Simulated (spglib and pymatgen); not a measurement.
Space group I4/mmm (No. 139); a = b = 6.213 Å, c = 12.309 Å, α = β = γ = 90.00°

```
atom  site  symmetry       x       y       z
----  ----  --------  ------  ------  ------
Ba      2a     4/mmm  0.0000  0.0000  0.0000
Sr      4d      -4m2  0.0000  0.5000  0.2500
Sr      2b     4/mmm  0.0000  0.0000  0.5000
```

Q: List all atoms of the conventional cell.

A: 8 atoms, in fractional coordinates:

| atom | x | y | z |
|---|---|---|---|
| Ba | 0.0000 | 0.0000 | 0.0000 |
| Ba | 0.5000 | 0.5000 | 0.5000 |
| Sr | 0.0000 | 0.5000 | 0.2500 |
| Sr | 0.0000 | 0.5000 | 0.7500 |
| Sr | 0.5000 | 0.0000 | 0.2500 |
| Sr | 0.5000 | 0.0000 | 0.7500 |
| Sr | 0.0000 | 0.0000 | 0.5000 |
| Sr | 0.5000 | 0.5000 | 0.0000 |

Coordinates from mp-1183335 of the Materials Project (computed, not measured). Worked out with spglib and pymatgen to 0.01 Å.
